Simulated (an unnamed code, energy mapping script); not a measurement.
# EuIO monolayer: exchange couplings from total energies, part 2 of 2

Wanted: the magnetic order of EuIO monolayer, its couplings and an estimate of its ordering temperature, by PBE+U with a computed U.

PBE with U on Eu f by linear response, ortho-atomic projectors; plane waves, U on orthogonalised atomic orbitals unless named otherwise, collinear spin, no spin–orbit coupling.

So far. Step 9 (Parallel start in cell C (12 atoms)): The run ends ferromagnetic. For each magnetic atom its energy differs from the parallel run of the first cell by -0.06 meV, an error that one common reference would have brought in. Step 10 (Compensated +−+− start in cell C (12 atoms)): The run ends antiferromagnetic, 0.87 meV a magnetic atom below the parallel order of its cell.

## Step 11: Order 8: uncompensated +++−, cell C of 12 atoms

This order reverses 2 of the 4 neighbours at 3.58 Å, 1 of the 4 neighbours at 3.99 Å and 2 of the 4 neighbours at 5.65 Å, counted for an average magnetic atom.

The input, input.yaml:

```yaml
crystal:
  lattice:
    - [3.993, 0.0, 0.0]
    - [0.0, 7.986, 0.0]
    - [0.0, 0.0, 20.9709]
  atoms:
    - { symbol: Eu, position: [0.0, 0.25, 0.552564], spin: 7.0 }
    - { symbol: Eu, position: [0.0, 0.75, 0.552564], spin: 7.0 }
    - { symbol: Eu, position: [0.5, 0.0, 0.447436], spin: 7.0 }
    - { symbol: Eu, position: [0.5, 0.5, 0.447436], spin: -7.0 }
    - { symbol: I, position: [0.0, 0.25, 0.357638] }
    - { symbol: I, position: [0.0, 0.75, 0.357638] }
    - { symbol: I, position: [0.5, 0.0, 0.642362] }
    - { symbol: I, position: [0.5, 0.5, 0.642362] }
    - { symbol: O, position: [0.0, 0.0, 0.5] }
    - { symbol: O, position: [0.0, 0.5, 0.5] }
    - { symbol: O, position: [0.5, 0.25, 0.5] }
    - { symbol: O, position: [0.5, 0.75, 0.5] }
magnetization:
  spin_polarized: true
kpoints:
  mp_grid: { grid: [7, 4, 1] }
hamiltonian:
  xc: pbe
  hubbard:
    sites:
      - { species: Eu, l: f, u_eff: 7.88 }
      - { site: 0, l: f, u_eff: 7.88, starting_ns: [{ spin: up, occupation_matrix: eu1_major }, { spin: down, occupation_matrix: eu1_minor }] }
      - { site: 1, l: f, u_eff: 7.88, starting_ns: [{ spin: up, occupation_matrix: eu1_major }, { spin: down, occupation_matrix: eu1_minor }] }
      - { site: 2, l: f, u_eff: 7.88, starting_ns: [{ spin: up, occupation_matrix: eu2_major }, { spin: down, occupation_matrix: eu2_minor }] }
      - { site: 3, l: f, u_eff: 7.88, starting_ns: [{ spin: up, occupation_matrix: eu2_minor }, { spin: down, occupation_matrix: eu2_major }] }
    projectors: ortho-atomic
    occupation_matrices:
      eu1_major:
        matrix:
          - [0.999, 0.0, 0.0, 0.0, 0.0, 0.0, 0.0]
          - [0.0, 0.999, 0.0, 0.0, 0.0, 0.0, 0.0]
          - [0.0, 0.0, 0.999, 0.0, 0.0, 0.0, 0.0]
          - [0.0, 0.0, 0.0, 0.033, 0.0, 0.0, 0.0]
          - [0.0, 0.0, 0.0, 0.0, 0.999, 0.0, 0.0]
          - [0.0, 0.0, 0.0, 0.0, 0.0, 0.999, 0.0]
          - [0.0, 0.0, 0.0, 0.0, 0.0, 0.0, 0.999]
      eu1_minor:
        matrix:
          - [0.006, 0.0, 0.0, 0.0, 0.0, 0.0, 0.0]
          - [0.0, 0.004, 0.0, 0.0, 0.0, -0.001, 0.0]
          - [0.0, 0.0, 0.004, 0.0, 0.0, 0.0, 0.001]
          - [0.0, 0.0, 0.0, 0.015, 0.0, 0.0, 0.0]
          - [0.0, 0.0, 0.0, 0.0, 0.007, 0.0, 0.0]
          - [0.0, -0.001, 0.0, 0.0, 0.0, 0.008, 0.0]
          - [0.0, 0.0, 0.001, 0.0, 0.0, 0.0, 0.008]
      eu2_major:
        matrix:
          - [0.999, 0.0, 0.0, 0.0, 0.0, 0.0, 0.0]
          - [0.0, 0.999, 0.0, 0.0, 0.0, 0.0, 0.0]
          - [0.0, 0.0, 0.999, 0.0, 0.0, 0.0, 0.0]
          - [0.0, 0.0, 0.0, 0.033, 0.0, 0.0, 0.0]
          - [0.0, 0.0, 0.0, 0.0, 0.999, 0.0, 0.0]
          - [0.0, 0.0, 0.0, 0.0, 0.0, 0.999, 0.0]
          - [0.0, 0.0, 0.0, 0.0, 0.0, 0.0, 0.999]
      eu2_minor:
        matrix:
          - [0.006, 0.0, 0.0, 0.0, 0.0, 0.0, 0.0]
          - [0.0, 0.004, 0.0, 0.0, 0.0, -0.001, 0.0]
          - [0.0, 0.0, 0.004, 0.0, 0.0, 0.0, 0.001]
          - [0.0, 0.0, 0.0, 0.015, 0.0, 0.0, 0.0]
          - [0.0, 0.0, 0.0, 0.0, 0.007, 0.0, 0.0]
          - [0.0, -0.001, 0.0, 0.0, 0.0, 0.008, 0.0]
          - [0.0, 0.0, 0.001, 0.0, 0.0, 0.0, 0.008]
scf:
  occupations: { method: fermi_dirac, width: 0.05 }
output:
  eigenvalues: true
```

Launch:

```
> dft run input.yaml --threads 4 --pin off --max-ram 8192MiB --backend cpu --events-out ev --progress --plain --runs-dir out
```

Run time: 3.2 min. Hardware: 4 threads of Arm Neoverse N1, shared host; peak memory 2.7 GiB; 12 min of CPU time.

The run ends ferrimagnetic, 0.59 meV a magnetic atom below the parallel order of its cell.

## Step 12: The fit

Each energy difference is a sum of couplings weighted by the pairs that the order reverses. A few near shells are fitted to the differences by least squares. Energies are those extrapolated to zero occupation width, not the free energies F.

The orders side by side; each is measured from the parallel order in the same cell and on the same mesh:

```
                       order  atoms  energy (meV a magnetic atom)  moments (μB)  moments kept as typed  opposed neighbours at 3.58, 3.99, 5.65 Å
          parallel in cell A      6                          0.00          5.86                    yes                                   0, 0, 0
    compensated +− in cell A      6                         -0.61          5.86                    yes                                   4, 0, 0
          parallel in cell B     12                          0.00          5.86                    yes                                   0, 0, 0
  compensated +−+− in cell B     12                         -1.27          5.86                    yes                                   2, 4, 0
uncompensated +++− in cell B     12                         -0.79          5.86                    yes                                   2, 2, 0
          parallel in cell C     12                          0.00          5.86                    yes                                   0, 0, 0
  compensated +−+− in cell C     12                         -0.87          5.86                    yes                                   2, 2, 4
uncompensated +++− in cell C     12                         -0.59          5.86                    yes                                   2, 1, 2
```

Fitted to E = −Σ J e·e over ordered pairs of unit vectors (J > 0 favours parallel moments):

```
 pair  distance (Å)  neighbours  J (meV)
Eu–Eu          3.58           4  -0.0767
Eu–Eu          3.99           4   -0.121
Eu–Eu          5.65           4  -0.0102
```

These orders cannot tell some unfitted shells from fitted ones: the value at 3.58 Å holds J(3.58) + 2 J(6.69); other unfitted shells add to the values wholly or in part. No temperature is drawn.

## Step 13: Beside the first set of runs

The first set of orders, under PBE+U (6 eV), took 44 min of CPU time summed over its finished orders (seed run apart), these 43 min, beside 41 min for the response run.

```
        quantity  this set  first set
J at 3.58 Å, meV   -0.0767     5.0e-4
J at 3.99 Å, meV    -0.121     -0.125
J at 5.65 Å, meV   -0.0102    -0.0135
```

The coupling that led in the first set goes from -0.125 to -0.121 meV.

## Step 14: Results

| Quantity | Value |
| --- | --- |
| lowest order tried | compensated +−+− in cell B |
| largest fitted value (a combination of shells), Eu–Eu at 3.99 Å | -0.121 meV |

Of the orders tried, EuIO monolayer prefers the order “compensated +−+− in cell B” under PBE+U (7.88 eV, computed), with 2 of 4 neighbours at 3.58 Å, 4 of 4 neighbours at 3.99 Å and 0 of 4 neighbours at 5.65 Å opposed. The next opposed order lies only 0.40 meV higher, so the two are not resolved. The largest fitted coupling is the Eu–Eu pair at 3.99 Å, antiferromagnetic at -0.12 meV. The orders also reverse pairs at 6.69 Å, which are not fitted, so the fitted values hold their part too. The 5 differences hold only 3 independent equations for a pair model, so the fit of 3 couplings has none to spare and its small miss tests the pair form alone. Moments change by under 0.1 % against the parallel run of the same cell, so their size stays put. With a near shell that the orders cannot separate, no temperature is given. A spin of about 6 μB marks Eu³⁺ (4f⁶), whose orbital moment cancels the spin once spin–orbit coupling acts (J = 0), so a spin-only order is wrong in kind for the real crystal.

[Logs and program files are shortened in this print: banners, set-up blocks, solver, clock and traceback lines can be left out without a mark of their own.]

[Logs are printed without paths, hosts, clocks, repeated set-up lines and the standing remarks that a program may print on its own settings, such as how far it seeks lower states.]

[Hosts, paths, dates, database ids (printed as entryN), source tags and the programs' standing remarks are cut or masked in the printed files.]

[Where a cell is said to come from a database of computed structures, the database is the Materials Project.]
